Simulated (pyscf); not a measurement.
PySCF, gas phase, ωB97X-D3(BJ)/def2-SVP geometries.

O=Mo(=O)(SiH₃)–Cl (SMILES [O]=[Mo](=[O])([SiH3])[Cl]) + SiH₄ (SMILES [SiH4]) → O=MoH(=O)–SiH₃ (SMILES [O]=[MoH](=[O])[SiH3]) + H₃Si–Cl (SMILES [SiH3]Cl)
Surface: singlet. Broken: Cl–Mo, H–Si. Formed: H–Mo, Cl–Si. Give ΔE‡ and ΔE from ωB97M-D3(BJ)/def2-TZVP, relative to the separated reactants.

ΔE‡ = 16.6 kcal/mol, ΔE = +16.4 kcal/mol. Zero-point energy shifts the barrier by +1.8 kcal/mol. It is a four-centre exchange, with an imaginary mode of 317i cm⁻¹. On the product side the descent ends in an adduct with a Cl–Mo contact, 15.3 kcal/mol under the separated species and 7.8 kcal/mol under the saddle at ωB97X-D3(BJ)/def2-TZVP. What is counted as broken (Cl–Mo) persists as a longer contact in the product adduct; parting that adduct is a step of its own. At ωB97X-D3(BJ)/def2-TZVP the barrier from the zero used here is 12.0 kcal/mol. This is the saddle that the search found; another between the same sides may lie lower. Elements past Kr carry the def2 core potentials, without spin-orbit coupling.
